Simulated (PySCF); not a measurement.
Gas-phase reaction: (CH₃)₃Si + SiH₃ = CH₃SiH + ethylsilane

Method: PySCF energies plus ideal-gas RRHO corrections (1 bar). † marks an energy on the PBE0/def2-TZVP geometry and frequencies; other levels use their own. MP2 and CCSD(T) freeze the core. 6-31G* has spherical d functions here. Open shells (unrestricted): (CH₃)₃Si (multiplicity 2), SiH₃ (multiplicity 2); the rest are closed-shell singlets. B3LYP is the form with VWN-RPA correlation. (CH₃)₃Si, CH₃SiH: computed as isolated molecules; such fragments, hydroxides, amides, oligomers or adducts are transient or little studied in the gas. MP2 isn't extrapolated to the basis-set limit. CCSD(T) isn't extrapolated to the basis-set limit.

```csv
level,"ΔH°(298 K), kJ"
B3LYP/6-31G*,(withheld)
BLYP/def2-TZVP†,-47
CCSD(T)/def2-SVP†,-58
HF/6-31G*,-1
HF/def2-TZVP†,(withheld)
MP2/def2-TZVPP†,(withheld)
PBE/def2-TZVP†,-28
PBE0/def2-QZVP†,-22
PBE0/def2-TZVP,-24
r2SCAN/def2-TZVP†,-3
ωB97M-V/def2-TZVP†,(withheld)
```

Question: What belongs in the gaps?

Answer: 
- B3LYP/6-31G*, ΔH°(298 K), kJ: -52
- HF/def2-TZVP†, ΔH°(298 K), kJ: 12
- MP2/def2-TZVPP†, ΔH°(298 K), kJ: -34
- ωB97M-V/def2-TZVP†, ΔH°(298 K), kJ: -64
